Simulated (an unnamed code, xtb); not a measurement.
Zero-point energy: GFN2-xTB against PBE0 for 22 period-3 main-group species (kcal/mol; each level at its own relaxed geometries; xtb for GFN2-xTB; the unnamed code for the rest; where no basis is named, def2-TZVP; DFT functionals carry a dispersion term only where D3 is named).

```tsv
species	quantity	GFN2-xTB
C2H11NSi2 (SMILES C[C@H](N)[SiH2][SiH3]), singlet	harmonic zero-point energy	75.95
C2H2F2Si (SMILES FC1=C[Si@@H]1F), singlet	harmonic zero-point energy	20.64
H4O3Si2 (SMILES O[SiH]1O[SiH2]O1), singlet	harmonic zero-point energy	29.93
[H8NSi2]+ (SMILES [SiH3][NH2+][SiH3]), singlet	harmonic zero-point energy	47.19
CH7FSi2, F[SiH2]C[SiH3] (Cs), singlet	harmonic zero-point energy	43.50
C2H7ClSi (SMILES C[C@@H]([SiH3])Cl), singlet	harmonic zero-point energy	49.61
C2H4OSi2, bonds 1 C–C, 2 C–H, 2 C–Si, 2 H–Si, 2 O–Si (Cs), singlet	harmonic zero-point energy	32.79
Cl2H6Si3 (SMILES [SiH3][Si@H](Cl)[SiH2]Cl), singlet	harmonic zero-point energy	32.11
Cl2H4OSi2 (SMILES [SiH3]O[SiH](Cl)Cl), singlet	harmonic zero-point energy	25.05
C4H8Si, CC1=C[SiH2]C1 (Cs), singlet	harmonic zero-point energy	63.46
C2H8AlN (SMILES C[N](C)[AlH2]), singlet	harmonic zero-point energy	57.54
C2H6Cl2Si (SMILES ClC[SiH2]CCl), singlet	harmonic zero-point energy	44.83
C5H8Si (SMILES C1=C[SiH2]C=CC1), singlet	harmonic zero-point energy	67.29
CH2F2Si, C=[Si](F)F (C2v), singlet	harmonic zero-point energy	18.12
C2H5NSi (SMILES C[SiH2]C#N), singlet	harmonic zero-point energy	38.09
C2H6Si (SMILES C=C[SiH3]), singlet	harmonic zero-point energy	40.41
[C4H9Si]+, singlet	harmonic zero-point energy	71.12
SiO(CH3)2, singlet	harmonic zero-point energy	48.27
[C3H9O2Si]+, singlet	harmonic zero-point energy	74.53
H2O2Si2, bonds 2 H–Si, 4 O–Si (C2v), singlet	harmonic zero-point energy	15.52
C2H7NSi (SMILES [H]/N=C\[SiH2]C), singlet	harmonic zero-point energy	51.92
H8O3Si3 (SMILES O[Si](O)([SiH3])O[SiH3]), singlet	harmonic zero-point energy	49.84
```

Q: Predict the sign and size of the difference between GFN2-xTB and PBE0 for these rows.

A: Over these rows GFN2-xTB lies above PBE0 in 1 and below it in 21. Mean signed difference -1.70 kcal/mol (median -1.60), mean absolute 1.74 kcal/mol. Range: -2.91 ([H8NSi2]+ (SMILES [SiH3][NH2+][SiH3]), singlet) to +0.34 (SiO(CH3)2, singlet); the mean absolute value is 3.7 % of the mean PBE0 value.

```json
[
 {"species": "[H8NSi2]+ (SMILES [SiH3][NH2+][SiH3]), singlet", "quantity": "harmonic zero-point energy", "GFN2-xTB": "47.19", "PBE0": "50.10", "GFN2-xTB − PBE0": "-2.91"},
 {"species": "H8O3Si3 (SMILES O[Si](O)([SiH3])O[SiH3]), singlet", "quantity": "harmonic zero-point energy", "GFN2-xTB": "49.84", "PBE0": "52.66", "GFN2-xTB − PBE0": "-2.83"},
 {"species": "[C3H9O2Si]+, singlet", "quantity": "harmonic zero-point energy", "GFN2-xTB": "74.53", "PBE0": "77.28", "GFN2-xTB − PBE0": "-2.76"},
 {"species": "C2H8AlN (SMILES C[N](C)[AlH2]), singlet", "quantity": "harmonic zero-point energy", "GFN2-xTB": "57.54", "PBE0": "60.10", "GFN2-xTB − PBE0": "-2.56"},
 {"species": "C5H8Si (SMILES C1=C[SiH2]C=CC1), singlet", "quantity": "harmonic zero-point energy", "GFN2-xTB": "67.29", "PBE0": "69.70", "GFN2-xTB − PBE0": "-2.41"},
 {"species": "Cl2H6Si3 (SMILES [SiH3][Si@H](Cl)[SiH2]Cl), singlet", "quantity": "harmonic zero-point energy", "GFN2-xTB": "32.11", "PBE0": "34.21", "GFN2-xTB − PBE0": "-2.10"},
 {"species": "C2H11NSi2 (SMILES C[C@H](N)[SiH2][SiH3]), singlet", "quantity": "harmonic zero-point energy", "GFN2-xTB": "75.95", "PBE0": "77.98", "GFN2-xTB − PBE0": "-2.03"},
 {"species": "H4O3Si2 (SMILES O[SiH]1O[SiH2]O1), singlet", "quantity": "harmonic zero-point energy", "GFN2-xTB": "29.93", "PBE0": "31.94", "GFN2-xTB − PBE0": "-2.02"},
 {"species": "Cl2H4OSi2 (SMILES [SiH3]O[SiH](Cl)Cl), singlet", "quantity": "harmonic zero-point energy", "GFN2-xTB": "25.05", "PBE0": "26.85", "GFN2-xTB − PBE0": "-1.80"},
 {"species": "C2H6Cl2Si (SMILES ClC[SiH2]CCl), singlet", "quantity": "harmonic zero-point energy", "GFN2-xTB": "44.83", "PBE0": "46.50", "GFN2-xTB − PBE0": "-1.67"},
 {"species": "C4H8Si, CC1=C[SiH2]C1 (Cs), singlet", "quantity": "harmonic zero-point energy", "GFN2-xTB": "63.46", "PBE0": "65.06", "GFN2-xTB − PBE0": "-1.60"},
 {"species": "CH7FSi2, F[SiH2]C[SiH3] (Cs), singlet", "quantity": "harmonic zero-point energy", "GFN2-xTB": "43.50", "PBE0": "45.09", "GFN2-xTB − PBE0": "-1.59"},
 {"species": "[C4H9Si]+, singlet", "quantity": "harmonic zero-point energy", "GFN2-xTB": "71.12", "PBE0": "72.69", "GFN2-xTB − PBE0": "-1.57"},
 {"species": "C2H6Si (SMILES C=C[SiH3]), singlet", "quantity": "harmonic zero-point energy", "GFN2-xTB": "40.41", "PBE0": "41.92", "GFN2-xTB − PBE0": "-1.51"},
 {"species": "C2H2F2Si (SMILES FC1=C[Si@@H]1F), singlet", "quantity": "harmonic zero-point energy", "GFN2-xTB": "20.64", "PBE0": "22.06", "GFN2-xTB − PBE0": "-1.42"},
 {"species": "C2H7ClSi (SMILES C[C@@H]([SiH3])Cl), singlet", "quantity": "harmonic zero-point energy", "GFN2-xTB": "49.61", "PBE0": "50.94", "GFN2-xTB − PBE0": "-1.33"},
 {"species": "C2H7NSi (SMILES [H]/N=C\\[SiH2]C), singlet", "quantity": "harmonic zero-point energy", "GFN2-xTB": "51.92", "PBE0": "53.23", "GFN2-xTB − PBE0": "-1.31"},
 {"species": "C2H4OSi2, bonds 1 C–C, 2 C–H, 2 C–Si, 2 H–Si, 2 O–Si (Cs), singlet", "quantity": "harmonic zero-point energy", "GFN2-xTB": "32.79", "PBE0": "34.06", "GFN2-xTB − PBE0": "-1.27"},
 {"species": "H2O2Si2, bonds 2 H–Si, 4 O–Si (C2v), singlet", "quantity": "harmonic zero-point energy", "GFN2-xTB": "15.52", "PBE0": "16.76", "GFN2-xTB − PBE0": "-1.24"},
 {"species": "CH2F2Si, C=[Si](F)F (C2v), singlet", "quantity": "harmonic zero-point energy", "GFN2-xTB": "18.12", "PBE0": "19.13", "GFN2-xTB − PBE0": "-1.01"},
 {"species": "C2H5NSi (SMILES C[SiH2]C#N), singlet", "quantity": "harmonic zero-point energy", "GFN2-xTB": "38.09", "PBE0": "38.99", "GFN2-xTB − PBE0": "-0.89"},
 {"species": "SiO(CH3)2, singlet", "quantity": "harmonic zero-point energy", "GFN2-xTB": "48.27", "PBE0": "47.93", "GFN2-xTB − PBE0": "+0.34"}
]
```

PBE0 is itself an approximate functional, so these are differences between two approximations. How the rows were picked: each rests on the lowest structure that PBE0 found for a species, here main-group singlets alone, and only if it has the bonds drawn (isomer and cluster sets apart). 185 such values of this class stand on points that pass the checks (modes over 15 cm⁻¹, clear bonding, no singlet with degenerate open orbitals and, where defined, T1 under 0.022 for singlets or 0.03 for open shells and <S²> within 0.1 of the pure value); species with a large T1 in CCSD(T) are not taken. For 99 of them GFN2-xTB reaches like points (same bonds, angles within 12°, torsions within 30°, angle sums at three-coordinate atoms within 8°) that pass too; the other 86 are left out, so the spread may be understated. These 22, one a species, are a random draw from those not tabulated elsewhere. Differences are taken before rounding.
